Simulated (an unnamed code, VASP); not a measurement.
# ScZnGa (ScZnGa in the AlB2 type): VASP beside the unnamed code, part 2 of 2

Wanted: the spread between two codes on one cell, functional and k mesh. The cell is generated by rule, not measured, and may not be a known phase. The cell is taken from a series of runs on this material, whose earlier steps may have relaxed, scaled, displaced or heated it; both programs get it as it stands.

VASP 6.6.1 and the unnamed code.

So far: Starting point; the unnamed code: relaxation of cell and atoms, PBEsol, pair 1; VASP: relaxation of cell and atoms, PBEsol, pair 1; Differences.

## 5. The unnamed code: relaxation of cell and atoms, PBEsol, pair 2

Level of this step: the unnamed code beside VASP: Kohn-Sham DFT, plane waves, PBEsol (unnamed code).

The relaxed volume is the usual yardstick between codes: in a stiff, nearly cubic crystal its relative difference is about their pressure difference at one cell divided by the bulk modulus.

The cell is taken from a series of runs on this material, whose earlier steps may have relaxed, scaled, displaced or heated it; both programs get it as it stands.

Input file input.yaml:

```yaml
crystal:
  lattice:
    - [4.2486088272, 0.0, 0.0]
    - [-2.1243044136, 3.6794031751, 0.0]
    - [0.0, 0.0, 3.2358117694]
  atoms:
    - { symbol: Sc, position: [0.0, 0.0, 0.0] }
    - { symbol: Ga, position: [0.3333333333, 0.6666666667, 0.5] }
    - { symbol: Zn, position: [0.6666666667, 0.3333333333, 0.5] }
kpoints:
  mp_grid: { grid: [9, 9, 10] }
hamiltonian:
  xc: pbesol
  pseudopotentials: { kind: paw, paw: { folder: soft_1 }, xc_functional: pbe }
scf:
  occupations: { method: gaussian, width: 0.1 }
output:
  forces: true
  stress: true
  eigenvalues: true
relax:
  adjacent_minimum: "off"
  f_tol: 0.005
  max_steps: 80
  cell: { stress_tol: 0.05 }
```

Started as:

```sh
> dft run input.yaml --threads 4 --pin off --max-ram 12288MiB --backend cpu --events-out ev --progress --plain --runs-dir out
```

Numbers of over 12 decimals in the logs are rounded to 6 here.

The program printed:

```text
[...]
Crystal: 3 atoms, lattice volume = 50.583 Å³
Basis set: ecut = 420 eV, 977 PW (Γ), exchange–correlation on 60×60×48 points (8 copies of the dense FFT grid, shifted against one another)
Bands: 22, of which v1, the nominal top of the filled ones, is band 18 counted from 1 (17 counted from 0)
Symmetry: 12 space group operations
[...]
k-points: 72 of 810 (time reversal used)
[...]
--- Relaxed structure (4 steps of the walk, 4 accepted, 1 SCFs on fresh bases) ---
[...]
cell:  # Å, volume = 50.5002 Å³
    - [4.267012, 2.0431499596588514e-18, 0]
    - [-2.133506, 3.695341, 0]
    - [0, 0, 3.202691]
  atoms:
    - { symbol: Sc, position: [0, 0, 0] }
    - { symbol: Ga, position: [0.333333, 0.666667, 0.500000] }
    - { symbol: Zn, position: [0.666667, 0.333333, 0.500000] }
[key lines of the parts left out:]
SCF converged after 6 iterations
Free energy (F): -9137.157761 eV
Fermi energy:    11.470424 eV
P = ⅓ Tr σ = -0.0023 GPa (-0.023 kbar)
```

Elapsed: 14 s, on 4 threads of Arm Neoverse V1, shared host; peak memory 0.47 GiB.

## 6. VASP: relaxation of cell and atoms, PBEsol, pair 2

The same cell, functional, mesh and smearing now go to VASP, with its own data sets.

Input file INCAR:

```
SYSTEM = ScZnGa
PREC = Accurate
ENCUT = 500
EDIFF = 1E-07
NELM = 120
ISMEAR = 0
SIGMA = 0.1
LREAL = .FALSE.
ALGO = Normal
GGA = PS
NBANDS = 24
LASPH = .TRUE.
LORBIT = 11
LWAVE = .FALSE.
LCHARG = .FALSE.
ISIF = 3
IBRION = 2
NSW = 80
EDIFFG = -0.005
GGA_COMPAT = .FALSE.
NELMIN = 4
KPAR = 2
```

Input file POSCAR:

```
ScZnGa
1.0
    4.2486090000      0.0000000000      0.0000000000
   -2.1243040000      3.6794030000      0.0000000000
    0.0000000000      0.0000000000      3.2358120000
Sc Ga Zn
1 1 1
Direct
    0.0000000000      0.0000000000      0.0000000000
    0.3333332096      0.6666665761      0.5000000000
    0.6666665550      0.3333334239      0.5000000000
```

Input file KPOINTS:

```
Automatic mesh
0
Gamma
9 9 10
0 0 0
```

The projector-augmented-wave data sets are Sc_sv, Ga_d and Zn (PBE family, release 64).

Started as:

```sh
> mpirun -np 2 vasp_std
```

The program printed:

```text
[banner, memory and clock lines left out]
running    2 mpi-ranks, on    1 nodes
[...]
[... a notice as in an earlier step ...]

 LDA part: xc-table for (Slater+PW92), standard interpolation
 POSCAR, INCAR and KPOINTS ok, starting setup
[...]
entering main loop
       N       E                     dE             d eps       ncg     rms          rms(c)
DAV:   1     0.263474669169E+03    0.26347E+03   -0.16776E+04  3488   0.228E+03
DAV:   2     0.554606287134E+01   -0.25793E+03   -0.25396E+03  3464   0.520E+02
DAV:   3    -0.143336827413E+02   -0.19880E+02   -0.19726E+02  4584   0.143E+02
DAV:   4    -0.147411196205E+02   -0.40744E+00   -0.40733E+00  3616   0.215E+01
[...]
DAV:  13    -0.132019337864E+02    0.93978E-08   -0.57253E-06  4744   0.197E-02    0.302E-03
DAV:  14    -0.132019334933E+02    0.29312E-06   -0.90622E-07  3952   0.842E-03    0.705E-04
DAV:  15    -0.132019335009E+02   -0.76143E-08   -0.67917E-08  1952   0.231E-03
   1 F= -.13201934E+02 E0= -.13194366E+02  d E =-.132019E+02
[... from here on, the cycles between the ionic steps are left out ...]
   2 F= -.13203273E+02 E0= -.13195518E+02  d E =-.133986E-02
   3 F= -.13203338E+02 E0= -.13195544E+02  d E =-.140459E-02
   4 F= -.13203994E+02 E0= -.13196153E+02  d E =-.655637E-03
   5 F= -.13204040E+02 E0= -.13196191E+02  d E =-.702366E-03
[...]
reached required accuracy - stopping structural energy minimisation
```

Parts of OUTCAR (step 6):

```text
  Total       -0.0008420     -0.0008420      0.0018223     -0.0000000      0.0000000      0.0000000
  in kB       -0.0266474     -0.0266474      0.0576747     -0.0000000      0.0000000      0.0000000
  external PRESSURE =       0.0014599 kB  Pullay stress =       0.0000000 kB

 POSITION                                       TOTAL-FORCE (eV/Angst)
 -----------------------------------------------------------------------------------
     -0.00000      0.00000      0.00000         0.000000     -0.000000      0.000000
      0.00000      2.46628      1.60168        -0.000000      0.000000     -0.000000
      2.13587      1.23314      1.60168         0.000000     -0.000000     -0.000000
 -----------------------------------------------------------------------------------
    total drift:                                0.000168      0.000031     -0.000000

  FREE ENERGIE OF THE ION-ELECTRON SYSTEM (eV)
  ---------------------------------------------------
  free  energy   TOTEN  =       -13.2040404599 eV

  energy  without entropy=      -13.1883409425  energy(sigma->0) =      -13.19619070

[... 1 part as in an earlier step ...]

[... 3 further parts left out ...]
[key lines of the parts left out:]
E-fermi :   4.8684
```

## 7. Side by side

Compared:

```tsv
quantity	unnamed code	VASP	difference
volume (Å³)	50.50	50.62	-0.24 %
edge a after relaxation, in the typed setting (Å)	4.267	4.272	-0.11 %
edge c after relaxation, in the typed setting (Å)	3.203	3.203	-0.02 %
```

## 8. VASP: zone-centre phonons, PBEsol

Second derivatives magnify differences that forces hide, and they need a tight electronic threshold.

Input file INCAR:

```
SYSTEM = ScZnGa
PREC = Accurate
ENCUT = 500
EDIFF = 1E-08
NELM = 120
ISMEAR = 1
SIGMA = 0.2
LREAL = .FALSE.
ALGO = Normal
GGA = PS
NBANDS = 24
LASPH = .TRUE.
LORBIT = 11
LWAVE = .FALSE.
LCHARG = .FALSE.
ISIF = 2
IBRION = 8
GGA_COMPAT = .FALSE.
KPAR = 2
```

Input file POSCAR:

```
ScZnGa
1.0
    4.2508851624      0.0000000000      0.0000000000
   -2.1254425812      3.6813745392      0.0000000000
    0.0000000000      0.0000000000      3.2315701124
Sc Ga Zn
1 1 1
Direct
    0.0000000000      0.0000000000      0.0000000000
    0.3333333333      0.6666666667      0.5000000000
    0.6666666667      0.3333333333      0.5000000000
```

Input file KPOINTS:

```
Automatic mesh
0
Gamma
4 4 6
0 0 0
```

Started as:

```sh
> mpirun -np 2 vasp_std
```

The program printed:

```text
[... set-up lines as in an earlier step ...]
 entering main loop
       N       E                     dE             d eps       ncg     rms          rms(c)
DAV:   1     0.262003713715E+03    0.26200E+03   -0.17010E+04   768   0.228E+03
DAV:   2     0.597276577401E+01   -0.25603E+03   -0.25261E+03   768   0.514E+02
DAV:   3    -0.142861500945E+02   -0.20259E+02   -0.20199E+02  1000   0.143E+02
DAV:   4    -0.147115635491E+02   -0.42541E+00   -0.42529E+00   832   0.221E+01
[...]
DAV:  14    -0.132176478842E+02    0.31777E-06   -0.94141E-07  1072   0.830E-03    0.512E-04
DAV:  15    -0.132176479106E+02   -0.26411E-07   -0.58585E-08   904   0.244E-03    0.136E-04
DAV:  16    -0.132176479058E+02    0.48212E-08   -0.41967E-09   480   0.110E-03
   1 F= -.13217648E+02 E0= -.13217634E+02  d E =-.408098E-04
 Linear response reoptimize wavefunctions to high precision
DAV:   1    -0.132176479051E+02    0.71577E-09   -0.11506E-09   440   0.486E-04
DAV:   2    -0.132176479051E+02   -0.61846E-10   -0.45441E-10   456   0.322E-04
 Linear response DOF=           6
 Linear response progress:
[...]
RMM:   9    -0.211022509243E+00    0.29445E-06    0.11714E-09  3993   0.245E-04    0.174E-05
RMM:  10    -0.211022372507E+00    0.13674E-06   -0.40553E-09  3897   0.111E-04    0.474E-06
RMM:  11    -0.211022362559E+00    0.99480E-08   -0.30412E-09  3892   0.559E-05    0.225E-06
 first order change of Fermi-energy   0.12717E-04
 force on displaced ion       3 direction 1 :  -9.022   0.002   0.000
 Linear response progress:
  Degree of freedom:   6/  6
       N       E                     dE             d eps       ncg     rms          rms(c)
RMM:   1    -0.206978053676E+00   -0.20698E+00    0.11616E-02  1348   0.178E+00
RMM:   2    -0.206592397293E+00    0.38566E-03   -0.27326E-03  1422   0.360E-01    0.586E-02
RMM:   3    -0.206564396714E+00    0.28001E-04   -0.30324E-04  1591   0.998E-02    0.363E-02
RMM:   4    -0.206547551429E+00    0.16845E-04   -0.76283E-05  1604   0.518E-02    0.389E-03
[...]
RMM:  10    -0.206582279727E+00   -0.13487E-06   -0.11414E-09  1805   0.963E-05    0.593E-06
RMM:  11    -0.206582257457E+00    0.22271E-07   -0.25665E-10  1858   0.423E-05    0.153E-06
RMM:  12    -0.206582249588E+00    0.78683E-08   -0.22462E-10  1748   0.254E-05    0.102E-06
 first order change of Fermi-energy  -0.15412E-03
 force on displaced ion       3 direction 3 :   0.000   0.000  -2.324
 Linear response finished
```

OUTCAR, selected parts (step 8):

```text
  Total        0.2787011      0.2787011     -0.3968338      0.0000000      0.0000000      0.0000000
  in kB        8.8297087      8.8297087    -12.5723446      0.0000000      0.0000000      0.0000000
  external PRESSURE =       1.6956909 kB  Pullay stress =       0.0000000 kB

 POSITION                                       TOTAL-FORCE (eV/Angst)
 -----------------------------------------------------------------------------------
      0.00000      0.00000      0.00000        -0.000000      0.000000      0.000000
     -0.00000      2.45425      1.61579        -0.000000      0.000000      0.000000
      2.12544      1.22712      1.61579         0.000000     -0.000000      0.000000
 -----------------------------------------------------------------------------------
    total drift:                                0.000014     -0.000008     -0.000000

[... 2 further parts left out ...]
```

## 9. The unnamed code: zone-centre phonons, PBEsol

The same cell, functional, mesh and smearing now go to the unnamed code, which takes its cutoff from its data sets.

The cell is taken from a series of runs on this material, whose earlier steps may have relaxed, scaled, displaced or heated it; both programs get it as it stands.

Input file input.yaml:

```yaml
crystal:
  lattice:
    - [4.2508851624, 0.0, 0.0]
    - [-2.1254425812, 3.6813745392, 0.0]
    - [0.0, 0.0, 3.2315701124]
  atoms:
    - { symbol: Sc, position: [0.0, 0.0, 0.0] }
    - { symbol: Ga, position: [0.3333333333, 0.6666666667, 0.5] }
    - { symbol: Zn, position: [0.6666666667, 0.3333333333, 0.5] }
kpoints:
  mp_grid: { grid: [4, 4, 6] }
hamiltonian:
  xc: pbesol
  pseudopotentials: { kind: paw, paw: { folder: soft_1 }, xc_functional: pbe }
scf:
  occupations: { method: methfessel_paxton, width: 0.2 }
output:
  eigenvalues: true
phonons:
  method: dfpt
  qmesh: [2, 2, 2]
  temperatures: { t_max: 1000, t_step: 50 }
  qpath:
    path:
      - [[0.0, 0.0, 0.0], [0.5, 0.0, 0.0], [0.33333333, 0.33333333, 0.0], [0.0, 0.0, 0.0], [0.0, 0.0, 0.5], [0.5, 0.0, 0.5], [0.33333333, 0.33333333, 0.5], [0.0, 0.0, 0.5]]
      - [[0.5, 0.0, 0.5], [0.5, 0.0, 0.0]]
      - [[0.33333333, 0.33333333, 0.5], [0.33333333, 0.33333333, 0.0]]
    npoints: 10
```

Started as:

```sh
> dft run input.yaml --threads 4 --pin off --max-ram 12288MiB --backend cpu --events-out ev --progress --plain --runs-dir out
```

The program printed:

```text
[...]
largest difference from the sums on the solved wave vectors: F 1.27e-1 eV, S 1.74e-4 and C_V 4.63e-5 eV/K
  zero-point energy: 0.090086 eV/cell   skipped modes (ω ≤ 0): 149, of them read as no rigid motion or as one in doubt: 146 (3.395e-1 modes/cell left out, lowest -97.09 cm⁻¹)   left out of the sums: 3.78e-2 of the cell's modes: C_V's classical limit lies that fraction below 3 k_B per atom; for a crystal, a wire or a layer, F and S can be off by more, and a phonons.interpolated_qmesh denser along its periods is the remedy for the sampling
[key lines of the parts left out:]
SCF converged after 11 iterations
Free energy (F): -9137.171818 eV
Fermi energy:    11.416058 eV
```

Elapsed: 33 s, on 4 threads of Arm Neoverse V1, shared host; peak memory 0.52 GiB.

## 10. Comparison

What differs besides the data sets and the points named for the pairs above, as far as they apply: VASP's run holds the zone centre alone. Total energies have different zeros and are not compared.

Both answers:

```tsv
quantity	unnamed code	VASP	difference
optical mode 1 (cm⁻¹)	98.2	100.5	-2.26 %
optical mode 2 (cm⁻¹)	182.8	184.2	-0.77 %
optical mode 3 to 4 (cm⁻¹)	226.6	226.9	-0.15 %
optical mode 5 to 6 (cm⁻¹)	251.7	252.8	-0.42 %
```

Modes are paired by rising frequency, not by their patterns, so a pair may set unlike modes beside each other; they are those without the splitting of longitudinal modes.

## 11. Results

| Quantity | Value |
| --- | --- |
| difference in volume (relaxation of cell and atoms, PBEsol, pair 1) | -0.23 % |
| difference in volume (relaxation of cell and atoms, PBEsol, pair 2) | -0.24 % |
| r.m.s. difference of the optical zone-centre modes, each program's sorted by frequency (zone-centre phonons, PBEsol) | 1.3 cm⁻¹ |
| difference in optical mode 1 (zone-centre phonons, PBEsol) | -2.3 % |

The difference in volume is -0.24 % (relaxation of cell and atoms, PBEsol, pair 2), within the 1.2 % picked in this series as the mark of a large difference, as far as the stopping tolerances let one tell. Among the rows given in per cent, the largest difference of the zone-centre phonons, PBEsol pair is in optical mode 1, -2.3 %. 1 further pair of this series is not shown here. How closely two codes agree says nothing of how well the functional describes the real material.

[Lines on the potential files, build, host, timing and source positions are cut from VASP's logs without a mark.]

[Logs are printed without paths, hosts, clocks, repeated set-up lines and the standing remarks that a program may print on its own settings, such as how far it seeks lower states.]

[Hosts, paths, dates, database ids (printed as entryN), source tags and the programs' standing remarks are cut or masked in the printed files.]

[VASP runs that did not converge can be left out without a line of their own.]
